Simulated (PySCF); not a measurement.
Gas-phase reaction: WO3 + 2 HO2 = WO2(OH)2 + 3 O

Method: PySCF energies (xtb for GFN2) plus ideal-gas RRHO corrections (1 bar). † marks an energy on the PBE0/def2-TZVP geometry and frequencies; other levels use their own. CCSD(T) freezes the core. Open shells (unrestricted): HO2 (multiplicity 2), O (multiplicity 3, electronic degeneracy 9); the rest are closed-shell singlets. GFN2 has no spin-polarisation term. Spin-orbit splitting is ignored; it lowers the true energy and changes the entropy of O. B3LYP is the form with VWN-RPA correlation. W: scalar-relativistic def2 core potential, no spin-orbit coupling. No R ln 2 is added for the mirror-image form of WO2(OH)2. CCSD(T) isn't extrapolated to the basis-set limit; its ΔH°(298 K) is 60.5 kJ in def2-SVP and 91.2 kJ in def2-TZVPP. The harmonic model lacks anharmonicity and excited electronic states, which grow with temperature; levels with a mode under 35 cm⁻¹ are left out. Warning, large T1 diagnostic: WO2(OH)2, WO3 (CCSD(T)/def2-TZVPP†). Warning, point group unlike the PBE0 one: WO2(OH)2 (GFN2-xTB).

```tsv
level	ΔE electronic, kJ	ΔH°(298 K), kJ	ΔS°(298 K), J/K	ΔG°(2500 K), kJ
B3LYP/def2-TZVP†	181	173	77	-120
BLYP/def2-TZVP†	286	278	77	-15
CCSD(T)/def2-TZVPP†	99	91	77	-201
GFN2-xTB	1089	1081	80	779
M06-2X/def2-TZVP†	127	120	77	-173
PBE/def2-SVP	350	345	84	36
PBE0/def2-SVP†	185	177	77	-116
PBE0/def2-TZVP	174	166	77	-127
r2SCAN/def2-TZVP†	196	189	77	-104
LDA/def2-TZVP†	488	480	77	188
ωB97M-V/def2-TZVP†	151	144	77	-149
```
ΔH° is lowest at CCSD(T)/def2-TZVPP† and highest at GFN2-xTB. No reference value is set beside these.
